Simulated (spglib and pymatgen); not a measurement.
```cif
data_O4Sb2Sm4
_chemical_formula_sum 'Sm4 Sb2 O4'
_space_group_name_H-M_alt 'I4/mmm'
_space_group_IT_number 139
_space_group_name_Hall '-I 4 2'
_cell_length_a 3.92591
_cell_length_b 3.92591
_cell_length_c 13.57859
_cell_angle_alpha 90.000
_cell_angle_beta 90.000
_cell_angle_gamma 90.000
loop_
_atom_site_label
_atom_site_type_symbol
_atom_site_symmetry_multiplicity
_atom_site_Wyckoff_symbol
_atom_site_fract_x
_atom_site_fract_y
_atom_site_fract_z
_atom_site_occupancy
Sm1 Sm 4 e 0.00000 0.00000 0.33589 1
Sb1 Sb 2 a 0.00000 0.00000 0.00000 1
O1 O 4 d 0.00000 0.50000 0.25000 1
```

Q: Do the factor-group analysis of the Γ-point phonons.

A: Point group 4/mmm, 5 atoms in the primitive cell, 15 modes. Γ = A1g + B1g + 2Eg + 3A2u + 3Eu. Acoustic: A2u + Eu. IR active: 2A2u + 2Eu. Raman active: A1g + B1g + 2Eg. Silent: none. (Labels as in phonopy's character tables, standard setting.)

Coordinates from mp-1219180 of the Materials Project (computed, not measured). Analysis: spglib and pymatgen, 0.01 Å.
